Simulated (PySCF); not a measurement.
CH4GeO2, SMILES [GeH2]([OH])[CH]=O. Atoms are numbered in the order given.

```xyz
8

O      2.3817     0.2443    -0.3556
C      1.4422    -0.4653    -0.0993
Ge    -0.4145     0.3024     0.0591
O     -1.6163    -1.0161     0.2390
H      1.5772    -1.5721     0.0703
H     -0.5187     1.1175     1.3582
H     -0.7049     1.1644    -1.1904
H     -1.8677    -1.4222    -0.6005
```
Charge 0, spin multiplicity 1.

Geometry: B3LYP-D3(BJ)/def2-SVP. The structure was generated by enumeration, and PubChem lists no compound with its InChIKey, so it may never have been made. One conformer was computed; it need not be the lowest.

Method: PySCF with PBE/pcSseg-1.

GIAO shieldings, no solvent; atoms listed in one row are averaged. δ = σ(ref) − σ: ¹⁷O against H2O (σ = 334.3 ppm); ¹³C against TMS (σ = 182.0 ppm); ⁷³Ge against GeH4 (σ = 1614.4 ppm); ¹H against TMS (σ = 31.49 ppm), references at their B3LYP-D3(BJ)/def2-TZVP geometries, non-relativistic.

Computed chemical shifts:
| nucleus | atoms | count | δ (ppm) |
|---|---|---|---|
| ¹⁷O | O1 | 1 | 909.1 |
| ¹⁷O | O4 | 1 | 13.3 |
| ¹³C | C2 | 1 | 247.2 |
| ⁷³Ge | Ge3 | 1 | 238.8 |
| ¹H | H5 | 1 | 12.79 |
| ¹H | H7 | 1 | 5.48 |
| ¹H | H6 | 1 | 5.26 |
| ¹H | H8 | 1 | 0.85 |
